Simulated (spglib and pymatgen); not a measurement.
## SrGe3Ir structure problem

Consider the following.

```
SrGe3Ir
1.0
   -2.23972     2.23972     5.05415
    2.23972    -2.23972     5.05415
    2.23972     2.23972    -5.05415
Sr Ge Ir
1 3 1
Direct
  0.00000   0.00000   0.00000
  0.25385   0.75385   0.50000
  0.75385   0.25385   0.50000
  0.41167   0.41167   0.00000
  0.64963   0.64963   0.00000
```

Determine the space group and list the independent atoms.

Tetragonal, point group 4mm, Pearson symbol tI10; the primitive cell holds 5 atoms. Sites, in one of the equivalent choices of origin:

Space group I4mm (No. 107); a = b = 4.4794 Å, c = 10.1083 Å, α = β = γ = 90.00°

```json
[
 {"atom": "Sr", "site": "2a", "symmetry": "4mm", "x": "0.0000", "y": "0.0000", "z": "0.0000"},
 {"atom": "Ge", "site": "4b", "symmetry": "2mm.", "x": "0.0000", "y": "0.5000", "z": "0.2539"},
 {"atom": "Ge", "site": "2a", "symmetry": "4mm", "x": "0.0000", "y": "0.0000", "z": "0.4117"},
 {"atom": "Ir", "site": "2a", "symmetry": "4mm", "x": "0.0000", "y": "0.0000", "z": "0.6496"}
]
```

The structure is the DFT-relaxed one (GGA, GGA+U or r2SCAN) of Materials Project entry mp-1068235. By spglib and pymatgen, symprec 0.01 Å.
